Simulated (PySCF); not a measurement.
Gas-phase reaction: SnCl3 + 2 H ⇌ SnH2Cl2 + Cl

Method: PySCF energies plus ideal-gas RRHO corrections (1 bar). † marks an energy on the PBE0/def2-TZVP geometry and frequencies; other levels use their own. Open shells (unrestricted): SnCl3 (multiplicity 2), H (multiplicity 2), Cl (multiplicity 2); the rest are closed-shell singlets. Spin-orbit splitting is ignored; it lowers the true energy and changes the entropy of Cl. Sn: scalar-relativistic def2 core potential, no spin-orbit coupling. SnCl3, SnH2Cl2: computed as isolated molecules; such fragments, hydroxides, amides, oligomers or adducts are transient or little studied in the gas.

PBE/def2-TZVP† gives ΔH°(298 K) = -180 kJ.

### Question
What do PBE0/def2-SVP†, PBE0/def2-TZVP, ωB97X-V/def2-TZVP† give?

### Answer
PBE0/def2-SVP†: -202 kJ; PBE0/def2-TZVP: -201 kJ; ωB97X-V/def2-TZVP†: -230 kJ. For scale, ΔH°(298 K) is -180 kJ at this level, -221 kJ at ωB97M-V/def2-TZVP†, and runs from -240 to -176 kJ over the 17 levels computed.
